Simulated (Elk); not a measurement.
# Rb2NiO2: moments or none, part 3 of 3

Wanted: the moments of Rb2NiO2 and the energy gained by spin polarisation.

Elk 11.2.3 (patched build); PBE with U = 6.90 eV, J = 0.90 eV on Ni d; all-electron APW+lo, Dirac cores, scalar-relativistic bands.

So far. Step 3 (Start 2: no spin polarisation): It lies 2041 meV a seeded atom over the first start. Step 4 (Another try): The block reads Hartree, so these values are 27 times too large.

**6. Spin–orbit coupling**

Level of this step: PBE with U = 6.90 eV, J = 0.90 eV on Ni d; all-electron APW+lo, Dirac cores, scalar-relativistic bands with second-variational spin-orbit coupling (Elk).

Orbital moments arise only with spin–orbit coupling, and measured moments hold them.

The run goes on from the saved lowest state, with the moments along the z axis of the cell.

The input, elk.in:

```
tasks
  1
  15

xctype
  20

rgkmax
  7.0

nempty
  12

swidth
  0.003

reducebf
  0.6

epsengy
  1e-05

maxscl
  100

lmaxi
  3

spinpol
  .true.

spinorb
  .true.

cmagz
  .true.

sppath
  './'

avec
  -3.93629951760 3.93629951760 12.42116981717
  3.93629951760 -3.93629951760 12.42116981717
  3.93629951760 3.93629951760 -12.42116981717

atoms
  3
  'Rb.in'
  2
  0.3451000000 0.3451000000 0.0000000000   0.000000 0.000000 0.000000
  0.6549000000 0.6549000000 0.0000000000   0.000000 0.000000 0.000000
  'Ni.in'
  1
  0.0000000000 0.0000000000 0.0000000000   0.000000 0.000000 -0.000300
  'O.in'
  2
  0.1273000000 0.1273000000 0.0000000000   0.000000 0.000000 0.000000
  0.8727000000 0.8727000000 0.0000000000   0.000000 0.000000 0.000000

ngridk
  6 6 6

dft+u
  1 1
  2 2 0.253570 0.033074
```

The run is started by

```
OMP_NUM_THREADS=4 elk
```

Numbers of over 12 decimals in the logs are rounded to 6 here.

Output:

```text
Warning(gndstate): core states of species 2 leak from the muffin-tin :   0.7167277878E-02
Warning(gndstate): forces or DFT+U at lmaxo under 8 : 6
  [figures from our tests cut]: type lmaxo 8 and lmaxapw 10
Warning(chksvso): spin-orbit splittings by the second variation are low [figures from our tests cut]: local-orbitals by j (lorbdm 7 and 8, zora) mend levels alone

--- INFO.OUT ---
┌─────────────────────────┐
│ Elk code version 11.2.3 │
└─────────────────────────┘

All units are atomic (Hartree, Bohr, etc.)

┌──────────────────────────────────────────┐
│ Ground-state run resuming from STATE.OUT │
└──────────────────────────────────────────┘

Lattice vectors :
  -3.936299518       3.936299518       12.42116982
   3.936299518      -3.936299518       12.42116982
   3.936299518       3.936299518      -12.42116982

Species : 1 (Rb)
 parameters loaded from : Rb.in
 name : rubidium
 nuclear charge    :   -37.00000000
 electronic charge :    37.00000000
 atomic mass :    155798.2686
 muffin-tin radius :    2.600000000
 number of radial points in muffin-tin :   1193
 inner part over the whole radius :   0.9947532429E-02
 number on inner part of muffin-tin    :    847
 approximate nuclear radius :   0.7999050501E-04
 number of mesh points to nuclear radius :    413
 atomic positions (lattice), magnetic fields (Cartesian) :
  1 :   0.34510000  0.34510000  0.00000000    0.00000000  0.00000000  0.00000000
  2 :  -0.34510000 -0.34510000  0.00000000    0.00000000  0.00000000  0.00000000

Species : 2 (Ni)
 parameters loaded from : Ni.in
 name : nickel
 nuclear charge    :   -28.00000000
 electronic charge :    28.00000000
 atomic mass :    106991.5231
 muffin-tin radius :    1.778531335
 number of radial points in muffin-tin :    993
 inner part over the whole radius :   0.9897513565E-02
 number on inner part of muffin-tin    :    695
 approximate nuclear radius :   0.7325707712E-04
 number of mesh points to nuclear radius :    341
 atomic positions (lattice), magnetic fields (Cartesian) :
  1 :   0.00000000  0.00000000  0.00000000    0.00000000  0.00000000  0.00000000

Species : 3 (O)
 parameters loaded from : O.in
 name : oxygen
 nuclear charge    :   -8.000000000
 electronic charge :    8.000000000
 atomic mass :    29165.12205
 muffin-tin radius :    1.333898501
 number of radial points in muffin-tin :    593
 inner part over the whole radius :   0.9918826141E-02
 number on inner part of muffin-tin    :    404
 approximate nuclear radius :   0.5115538663E-04
 number of mesh points to nuclear radius :    176
 atomic positions (lattice), magnetic fields (Cartesian) :
  1 :   0.12730000  0.12730000  0.00000000    0.00000000  0.00000000  0.00000000
  2 :  -0.12730000 -0.12730000  0.00000000    0.00000000  0.00000000  0.00000000

Total number of atoms per unit cell :    5
Total muffin-tin volume :    190.6928951
 ratio of muffin-tin to unit cell volume :   0.2477055559

Spin treatment :
 spin-polarised
 spin-orbit coupling
 global magnetic field (Cartesian) :    0.000000000       0.000000000       0.000000000
 collinear magnetisation in z-direction

Number of Bravais lattice symmetries :   16
Number of crystal symmetries         :    8
Crystal has inversion symmetry
Real symmetric eigensolver will be used

k-point grid :      6     6     6
k-point offset :    0.000000000       0.000000000       0.000000000
k-point set is reduced with full crystal symmetry group
Total number of k-points :       36

Muffin-tin radius times maximum |G+k| :    7.000000000
 using average radius
Maximum |G+k| for APW functions       :    3.628323522
Maximum (1/2)|G+k|²                   :    6.582365789
Maximum |G| for potential and density :    12.00000000
Constant for pseudocharge density :    8
 order of it for each species :   15  15  13
 order of it for pair densities of each species (exact exchange by exxq0 0: 15) :   15   8   4
Radial integration step length :    1

G-vector grid sizes :     54    54    54
Number of G-vectors :    22371

Maximum angular momentum used for
 APW functions            :    8
 outer part of muffin-tin :    6
 inner part of muffin-tin :    3

Number of empty states         :     60
Total number of valence states :    168
Total number of core states    :     72

Third-order local-orbitals added for an l without core states : T
Total number of local-orbitals :     54

Exchange-correlation functional :     20     0     0
 Perdew-Burke-Ernzerhof, Phys. Rev. Lett. 77, 3865 (1996)
 gradient requirement :    1
 generalised gradient approximation (GGA)

DFT+U calculation
 fully localised limit (FLL)
 see Phys. Rev. B 52, R5467 (1995)
 species : 2 (Ni), l = 2, U =   0.25357000, J =   0.03307400

Smearing type :    3
 Fermi-Dirac
Smearing width :   0.3000000000E-02
Effective electronic temperature (K) :    947.3250744

Mixing type :    3
 Broyden mixing, J. Phys. A: Math. Gen. 17, L317 (1984)

Potential read in from STATE.OUT

┌──────────────────────────────┐
│ Self-consistent loop started │
└──────────────────────────────┘

[... earlier loops left out ...]

┌──────────────────┐
│ Loop number : 23 │
└──────────────────┘

Energies :
 Fermi                       :     0.140663
 sum of occupied eigenvalues :     -4450.4644633304
 electron kinetic            :      7827.5952697315
 core electron kinetic       :      7560.0095387393
 Coulomb                     :     -15179.900937446
 Coulomb potential           :     -11910.669916826
 nuclear-nuclear             :     -863.65001278301
 electron-nuclear            :     -16735.012265212
 Hartree                     :      2418.7613405492
 Madelung                    :     -9224.5659790332
 xc potential                :     -367.30378771830
 xc effective B-field        :    -0.86028956060338E-01
 external B-field            :      0.000000
 exchange                    :     -276.94976245640
 correlation                 :     -5.503077
 DFT+U                       :     0.672180
 electron entropic           :    -0.41048275995453E-09
 total energy                :     -7634.0863276141
 (external B-field energy excluded from total)

Density of states at Fermi energy :   0.2208197735E-05
 (states/Hartree/unit cell)

Estimated indirect band gap :   0.1099789512
 from k-point 1 to k-point 1
Estimated direct band gap   :   0.1099789512
 at k-point 1

Charges :
 core                        :    72.00000000
 valence                     :    46.00000000
 interstitial                :    9.131551999
 muffin-tins (core leakage)
  species : 1 (Rb)
   atom 1                    :    35.42732708     (  0.9297763820E-04)
   atom 2                    :    35.42732708     (  0.9297763820E-04)
  species : 2 (Ni)
   atom 1                    :    25.68055552     (  0.7167277878E-02)
  species : 3 (O)
   atom 1                    :    6.166619162     (  0.2509007669E-05)
   atom 2                    :    6.166619162     (  0.2509007669E-05)
 total in muffin-tins        :    108.8684480
 total calculated charge     :    117.9925272
 total charge                :    118.0000000
 error                       :   0.7472829650E-02

Moments :
 interstitial                :   0.1540391264
 muffin-tins
  species : 1 (Rb)
   atom 1                    :   0.2833820809E-02
   atom 2                    :   0.2833820809E-02
  species : 2 (Ni)
   atom 1                    :    1.483020799
  species : 3 (O)
   atom 1                    :   0.1726815928
   atom 2                    :   0.1726815928
 total in muffin-tins        :    1.834051626
 total moment                :    1.988090753

┌──────────────────────────────┐
│ Self-consistent loop stopped │
└──────────────────────────────┘

Warning : core states of species 2 leak from the muffin-tin :   0.7167277878E-02

Warning : forces or DFT+U at lmaxo under 8 : 6

Wrote STATE.OUT
```

Wall time 7.9 min (4 threads of Arm Neoverse V1, shared host); peak memory 0.48 GiB; 30 min of CPU time.

Spin moment in the muffin-tin sphere by atom:

| atom | spin moment in the muffin-tin sphere (μB) |
| --- | --- |
| Rb1 | 0.00 |
| Rb2 | 0.00 |
| Ni3 | 1.48 |
| O4 | 0.17 |
| O5 | 0.17 |

Read from the output:

- density of states at the Fermi level: 8.11e-8 states/eV/cell
- moment between the spheres: 0.1540 μB
- magnetization: 1.988 μB
- final state: ferromagnetic

Orbital moment <L> in the sphere by atom:

| atom | x (μB) | y (μB) | z (μB) | size |
| --- | --- | --- | --- | --- |
| Rb1 | 0.0000 | 0.0000 | 0.0001 | 0.0001 |
| Rb2 | 0.0000 | 0.0000 | 0.0001 | 0.0001 |
| Ni3 | 0.0000 | 0.0000 | 0.0135 | 0.0135 |
| O4 | 0.0000 | 0.0000 | -0.0025 | 0.0025 |
| O5 | 0.0000 | 0.0000 | -0.0025 | 0.0025 |

**7. Summary of results**

```
lower run                                                            : with moments
largest site moment                                                  : 1.49 μB
run without spin seeds, over the lowest                              : 2041 meV a seeded atom
with spin–orbit coupling: largest spin moment and its orbital moment : 1.48 and 0.0135 μB
```

What this shows: The crystal holds moments, up to 1.49 μB, and gains 2041 meV a seeded atom by them. Under a U a spinless open shell is left with part-filled orbitals, which the U penalises, so its energy is no clean measure of what the moments gain. The orbital moment is almost quenched. No antiferromagnetic order was tried, so the session says nothing on how the moments order. With a GGA and lmaxo under 10 this build's totals carry angular errors that reach some ten meV an atom in oxides, so smaller differences are in doubt. A linearisation energy was not found in some loops, which can move the energies.

[Logs and program files are shortened in this print: banners, set-up blocks, solver, clock and traceback lines can be left out without a mark of their own.]

[Logs are printed without paths, hosts, clocks, repeated set-up lines and the standing remarks that a program may print on its own settings, such as how far it seeks lower states.]

[Hosts, paths, dates, database ids (printed as entryN), source tags and the programs' standing remarks are cut or masked in the printed files.]

[Where a cell is said to come from a database of computed structures, the database is the Materials Project.]
